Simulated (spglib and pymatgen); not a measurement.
# SrMg2Pd in Cmcm

Space group Cmcm (No. 63); a = 4.3440 Å, b = 11.3445 Å, c = 8.2314 Å, α = 90.00°, β = 90.00°, γ = 90.00°

```csv
atom,site,symmetry,x,y,z
Sr,4c,m2m,0.0000,0.0522,0.7500
Mg,8f,m..,0.0000,0.6677,0.0603
Pd,4c,m2m,0.0000,0.2288,0.2500
```

Problem. What layers does a cut along (011) meet, and what is the surface unit cell?

Solution. Surface mesh 4.344 Å × 14.016 Å, angle 90.0°, area 60.89 Å². The stacking repeats (up to a lateral shift) every 3.331 Å. Layers (atoms within 0.1 Å grouped), per mesh:

```tsv
layer	height (Å)	atoms	gap to next (Å)
1	0.00	Mg	0.57
2	0.57	Pd	0.28
3	0.86	Pd	0.57
4	1.43	Mg	0.60
5	2.03	Sr	0.20
6	2.23	Mg	0.29
7	2.53	Mg	0.20
8	2.73	Sr	0.60
```

Coordinates from mp-1079853 of the Materials Project (computed, not measured). (spglib and pymatgen; tolerance 0.01 Å.)
